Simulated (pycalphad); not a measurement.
All values are pycalphad results on the COST 507 light-alloy database (1999) (1 atm), not direct measurements. The data set is of 1999 and partly superseded.

## Sn-3.23Zn (at.%): equilibrium cooling sequence

```
T (°C)       phases above         phases below
------  -----------------  -------------------
223.1              liquid    bct (Sn) + liquid
198.5   bct (Sn) + liquid  bct (Sn) + hcp (Zn)
```

Changes were sought between steps of 10 K, so a narrower field can be missed.
